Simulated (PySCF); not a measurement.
C4H2F3O2 (SMILES O=[C]C=C(O)C(F)(F)F), doublet, at a GFN2-xTB geometry; DF-PBE0/pcseg-1 (PySCF).

Input for PySCF:
```python
from pyscf import gto, scf, dft

mol = gto.Mole()
mol.atom = '''
    O     2.64349058   -1.41934264    0.53021331
    C     2.03818108   -0.46911334    0.25400270
    C     1.43554068    0.66759794   -0.06973338
    C     0.05832259    0.89416487   -0.21586261
    O    -0.49018688    2.09738615   -0.55354552
    C    -0.95007244   -0.18326559   -0.01770384
    F    -1.84719490    0.10115254    0.94472978
    F    -1.67489048   -0.44138829   -1.12369530
    F    -0.36905394   -1.34256093    0.33346838
    H     2.10459065    1.50238576   -0.23341734
    H     0.19740202    2.76213310   -0.67466811
'''
mol.basis = 'pcseg-1'
mol.spin = 1
mol.verbose = 4
mol.build()

mf = dft.UKS(mol)
mf.xc = 'pbe0'
mf = mf.density_fit(auxbasis='def2-universal-jkfit')
mf.kernel()
mf.analyze()
```

What the program printed (banner, timings and long lists left out):

```
PySCF version 2.14.0

[INPUT] verbose = 4
[INPUT] num. atoms = 11
[INPUT] num. electrons = 69
[INPUT] charge = 0
[INPUT] spin (= nelec alpha-beta = 2S) = 1
[INPUT] symmetry False subgroup None
[INPUT] Mole.unit = angstrom
[INPUT] Symbol           X                Y                Z      unit          X                Y                Z       unit  Magmom
[...]
nuclear repulsion = 467.30282526159
number of shells = 31
number of NR pGTOs = 239
number of NR cGTOs = 136
basis = pcseg-1
ecp = {}

******** <class 'pyscf.df.df_jk.DFUKS'> ********
method = DFUKS
initial guess = minao
damping factor = 0
level_shift factor = 0
DIIS = <class 'pyscf.scf.diis.CDIIS'>
diis_start_cycle = 1
diis_space = 8
diis_damp = 0
SCF conv_tol = 1e-09
SCF conv_tol_grad = None
SCF max_cycles = 50
direct_scf = False
number electrons alpha = 35  beta = 34
XC library pyscf.dft.libxc version 7.1.2
    S. Lehtola, C. Steigemann, M. J. T. Oliveira, and M. A. L. Marques,  SoftwareX 7, 1–5 (2018)
XC functionals = pbe0
    C. Adamo and V. Barone,  J. Chem. Phys. 110, 6158 (1999)
    M. Ernzerhof and G. E. Scuseria,  J. Chem. Phys. 110, 5029 (1999)
radial grids:
    Treutler-Ahlrichs [JCP 102, 346 (1995); DOI:10.1063/1.469408] (M4) radial grids

becke partition: Becke, JCP 88, 2547 (1988); DOI:10.1063/1.454033
pruning grids: <function nwchem_prune>
grids dens level: 3
symmetrized grids: False
atomic radii adjust function: <function treutler_atomic_radii_adjust>
small_rho_cutoff = 0
Set gradient conv threshold to 3.16228e-05
tot grids = 147040
******** <class 'pyscf.df.df.DF'> ********
auxbasis = def2-universal-jkfit
init E= -604.371085768526

cycle= 1 E= -602.565297476986  delta_E= 1.81  |g|= 0.764  |ddm|= 2.75
cycle= 2 E= -602.059460170297  delta_E= 0.506  |g|= 1.42  |ddm|= 1.59
cycle= 3 E= -602.761156897184  delta_E= -0.702  |g|= 0.244  |ddm|= 1.16
cycle= 4 E= -602.78452624955  delta_E= -0.0234  |g|= 0.0626  |ddm|= 0.234
cycle= 5 E= -602.78608646465  delta_E= -0.00156  |g|= 0.0163  |ddm|= 0.0638
cycle= 6 E= -602.786217918301  delta_E= -0.000131  |g|= 0.00736  |ddm|= 0.0223
cycle= 7 E= -602.786248950839  delta_E= -3.1e-05  |g|= 0.00284  |ddm|= 0.00987
cycle= 8 E= -602.786256374151  delta_E= -7.42e-06  |g|= 0.00115  |ddm|= 0.00547
cycle= 9 E= -602.786257387916  delta_E= -1.01e-06  |g|= 0.000341  |ddm|= 0.0021
cycle= 10 E= -602.78625746383  delta_E= -7.59e-08  |g|= 0.000163  |ddm|= 0.000576
cycle= 11 E= -602.786257482321  delta_E= -1.85e-08  |g|= 7.65e-05  |ddm|= 0.000307
cycle= 12 E= -602.786257486209  delta_E= -3.89e-09  |g|= 4.08e-05  |ddm|= 0.000103
cycle= 13 E= -602.786257487903  delta_E= -1.69e-09  |g|= 2.09e-05  |ddm|= 0.000101
cycle= 14 E= -602.786257488325  delta_E= -4.22e-10  |g|= 1.19e-05  |ddm|= 4.67e-05
Extra cycle  E= -602.786257488219  delta_E= 1.06e-10  |g|= 2.22e-05  |ddm|= 2.85e-05
converged SCF energy = -602.786257488219  <S^2> = 0.7636979  2S+1 = 2.0136513
**** SCF Summaries ****
Total Energy =                        -602.786257488219462
Nuclear Repulsion Energy =             467.302825261590215
One-electron Energy =                -1758.944544272605526
Two-electron Energy =                  688.855461522795849
Two-electron Coulomb Energy =          759.191043954572024
DFT Exchange-Correlation Energy =      -70.335582431776118
**** MO energy ****
                             alpha | beta                alpha | beta
[...]
To work with the spin densities directly, `use mulliken_meta_spin()` only printing them here.

 ** Mulliken spin pop alpha/beta on meta-lowdin orthogonal AOs **
 ** Mulliken Spin Density (per AO)  **
spin_pop of  0 O 1s       -0.00000
spin_pop of  0 O 2s        0.00227
spin_pop of  0 O 3s        0.00004
spin_pop of  0 O 2px      -0.00317
spin_pop of  0 O 2py       0.00310
spin_pop of  0 O 2pz       0.10945
spin_pop of  0 O 3px       0.00007
spin_pop of  0 O 3py       0.00016
spin_pop of  0 O 3pz       0.00178
spin_pop of  0 O 3dxy     -0.00003
spin_pop of  0 O 3dyz     -0.00013
spin_pop of  0 O 3dz^2    -0.00003
spin_pop of  0 O 3dxz     -0.00006
spin_pop of  0 O 3dx2-y2   -0.00004
spin_pop of  1 C 1s       -0.00000
spin_pop of  1 C 2s        0.01012
spin_pop of  1 C 3s       -0.00012
spin_pop of  1 C 2px       0.00473
spin_pop of  1 C 2py       0.01376
spin_pop of  1 C 2pz       0.19987
spin_pop of  1 C 3px       0.00003
spin_pop of  1 C 3py       0.00004
spin_pop of  1 C 3pz       0.00203
spin_pop of  1 C 3dxy      0.00002
spin_pop of  1 C 3dyz      0.00076
spin_pop of  1 C 3dz^2     0.00005
spin_pop of  1 C 3dxz      0.00008
spin_pop of  1 C 3dx2-y2    0.00001
spin_pop of  2 C 1s        0.00000
spin_pop of  2 C 2s       -0.00989
spin_pop of  2 C 3s        0.00004
spin_pop of  2 C 2px      -0.01292
spin_pop of  2 C 2py      -0.01161
spin_pop of  2 C 2pz      -0.06839
spin_pop of  2 C 3px      -0.00005
spin_pop of  2 C 3py       0.00008
spin_pop of  2 C 3pz       0.00056
spin_pop of  2 C 3dxy      0.00014
spin_pop of  2 C 3dyz      0.00045
spin_pop of  2 C 3dz^2     0.00022
spin_pop of  2 C 3dxz      0.00149
spin_pop of  2 C 3dx2-y2   -0.00001
spin_pop of  3 C 1s       -0.00001
spin_pop of  3 C 2s        0.02931
spin_pop of  3 C 3s       -0.00036
spin_pop of  3 C 2px       0.01395
spin_pop of  3 C 2py       0.03957
spin_pop of  3 C 2pz       0.51371
spin_pop of  3 C 3px      -0.00006
spin_pop of  3 C 3py       0.00027
spin_pop of  3 C 3pz       0.00427
spin_pop of  3 C 3dxy     -0.00002
spin_pop of  3 C 3dyz      0.00020
spin_pop of  3 C 3dz^2    -0.00059
spin_pop of  3 C 3dxz     -0.00013
spin_pop of  3 C 3dx2-y2   -0.00001
spin_pop of  4 O 1s       -0.00000
spin_pop of  4 O 2s        0.00343
spin_pop of  4 O 3s        0.00010
spin_pop of  4 O 2px      -0.00184
spin_pop of  4 O 2py       0.00030
spin_pop of  4 O 2pz       0.10740
spin_pop of  4 O 3px      -0.00003
spin_pop of  4 O 3py       0.00017
spin_pop of  4 O 3pz       0.00112
spin_pop of  4 O 3dxy     -0.00003
spin_pop of  4 O 3dyz      0.00012
spin_pop of  4 O 3dz^2    -0.00004
spin_pop of  4 O 3dxz     -0.00005
spin_pop of  4 O 3dx2-y2   -0.00001
spin_pop of  5 C 1s        0.00000
spin_pop of  5 C 2s       -0.00647
spin_pop of  5 C 3s       -0.00004
spin_pop of  5 C 2px      -0.00538
spin_pop of  5 C 2py      -0.00484
spin_pop of  5 C 2pz       0.02208
spin_pop of  5 C 3px      -0.00028
spin_pop of  5 C 3py      -0.00014
spin_pop of  5 C 3pz       0.00039
spin_pop of  5 C 3dxy     -0.00001
spin_pop of  5 C 3dyz      0.00030
spin_pop of  5 C 3dz^2    -0.00008
spin_pop of  5 C 3dxz      0.00102
spin_pop of  5 C 3dx2-y2    0.00005
spin_pop of  6 F 1s       -0.00000
spin_pop of  6 F 2s        0.00214
spin_pop of  6 F 3s        0.00014
spin_pop of  6 F 2px       0.01500
spin_pop of  6 F 2py       0.00022
spin_pop of  6 F 2pz       0.00103
spin_pop of  6 F 3px      -0.00004
spin_pop of  6 F 3py      -0.00004
spin_pop of  6 F 3pz      -0.00001
spin_pop of  6 F 3dxy      0.00003
spin_pop of  6 F 3dyz      0.00000
spin_pop of  6 F 3dz^2     0.00001
spin_pop of  6 F 3dxz      0.00001
spin_pop of  6 F 3dx2-y2   -0.00000
spin_pop of  7 F 1s       -0.00000
spin_pop of  7 F 2s        0.00226
spin_pop of  7 F 3s        0.00015
spin_pop of  7 F 2px       0.01382
spin_pop of  7 F 2py       0.00205
spin_pop of  7 F 2pz       0.00119
spin_pop of  7 F 3px      -0.00005
spin_pop of  7 F 3py      -0.00004
spin_pop of  7 F 3pz      -0.00001
spin_pop of  7 F 3dxy      0.00001
spin_pop of  7 F 3dyz      0.00000
spin_pop of  7 F 3dz^2     0.00002
spin_pop of  7 F 3dxz      0.00001
spin_pop of  7 F 3dx2-y2    0.00000
spin_pop of  8 F 1s       -0.00000
spin_pop of  8 F 2s       -0.00001
spin_pop of  8 F 3s        0.00001
spin_pop of  8 F 2px      -0.00039
spin_pop of  8 F 2py      -0.00086
spin_pop of  8 F 2pz       0.00223
spin_pop of  8 F 3px       0.00001
spin_pop of  8 F 3py       0.00001
spin_pop of  8 F 3pz       0.00006
spin_pop of  8 F 3dxy     -0.00000
spin_pop of  8 F 3dyz     -0.00000
spin_pop of  8 F 3dz^2    -0.00000
spin_pop of  8 F 3dxz      0.00000
spin_pop of  8 F 3dx2-y2    0.00000
spin_pop of  9 H 1s        0.00212
spin_pop of  9 H 2s       -0.00001
spin_pop of  9 H 2px       0.00000
spin_pop of  9 H 2py       0.00001
spin_pop of  9 H 2pz       0.00003
spin_pop of  10 H 1s       -0.00357
spin_pop of  10 H 2s       -0.00005
spin_pop of  10 H 2px      -0.00003
spin_pop of  10 H 2py       0.00002
spin_pop of  10 H 2pz       0.00031
 ** Mulliken Spin Density (per atom)  **
spin density of  0 O =      0.11341
spin density of  1 C =      0.23136
spin density of  2 C =     -0.09988
spin density of  3 C =      0.60009
spin density of  4 O =      0.11063
spin density of  5 C =      0.00659
spin density of  6 F =      0.01850
spin density of  7 F =      0.01941
spin density of  8 F =      0.00107
spin density of  9 H =      0.00215
spin density of  10 H =     -0.00333
 ** Mulliken pop alpha/beta on meta-lowdin orthogonal AOs **
 ** Mulliken pop       alpha | beta **
In total            35.00000 | 34.00000
 ** Mulliken atomic charges   ( Nelec_alpha | Nelec_beta ) **
charge of  0O =     -0.24377  (     4.17859      4.06518 )
charge of  1C =      0.41238  (     2.90949      2.67813 )
charge of  2C =     -0.30019  (     3.10016      3.20003 )
charge of  3C =      0.12164  (     3.23922      2.63913 )
charge of  4O =     -0.43526  (     4.27295      4.16231 )
charge of  5C =      0.77076  (     2.61791      2.61132 )
charge of  6F =     -0.27585  (     4.64717      4.62867 )
charge of  7F =     -0.27715  (     4.64828      4.62887 )
charge of  8F =     -0.27621  (     4.63864      4.63757 )
charge of  9H =      0.16132  (     0.42042      0.41827 )
charge of  10H =      0.34232  (     0.32718      0.33051 )
Dipole moment(X, Y, Z, Debye):  2.82911,  3.03159, -0.55820
```
